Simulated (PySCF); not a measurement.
Gas-phase reaction: 4 Ga(CH3)3 + C2H6 ⇌ 4 GaH(CH3)2 + 2 C3H7 (i-propyl)

Computed with PySCF and rigid-rotor harmonic-oscillator thermochemistry at 1 bar. † marks an energy on the PBE0/def2-TZVP geometry and frequencies; other levels use their own. 6-31G* has spherical d functions here. Open shells (unrestricted): C3H7 (i-propyl) (multiplicity 2); the rest are closed-shell singlets. B3LYP is the form with VWN-RPA correlation. Ga: all electrons, no relativistic terms. Methyl groups turn as free rotors in Ga(CH3)3, GaH(CH3)2. GaH(CH3)2: computed as isolated molecules; such fragments, hydroxides, amides, oligomers or adducts are transient or little studied in the gas. The harmonic model lacks anharmonicity and excited electronic states, which grow with temperature; levels with a mode under 35 cm⁻¹ are left out. Internal rotation in C2H6, C3H7 (i-propyl) is treated as a harmonic vibration of one conformer, which makes the entropy rough.

ΔH° and ΔS° at 298 K: B3LYP/def2-TZVP† 420 kJ, 214 J/K; BLYP/def2-TZVP† 415 kJ, 214 J/K; HF/6-31G* 298 kJ, 208 J/K.

With the heat capacities included, give log10 K (1 bar) at 500, 600, 1000, 1400, 2000 K from B3LYP/def2-TZVP†, BLYP/def2-TZVP†, HF/6-31G*.


| T (K) | B3LYP/def2-TZVP† | BLYP/def2-TZVP† | HF/6-31G* |
|---|---|---|---|
| 500 | -32.6 | -32.1 | -20.2 |
| 600 | -25.3 | -24.9 | -15.0 |
| 1000 | -10.6 | -10.3 | -4.5 |
| 1400 | -4.2 | -4.0 | 0.1 |
| 2000 | 0.7 | 0.8 | 3.6 |
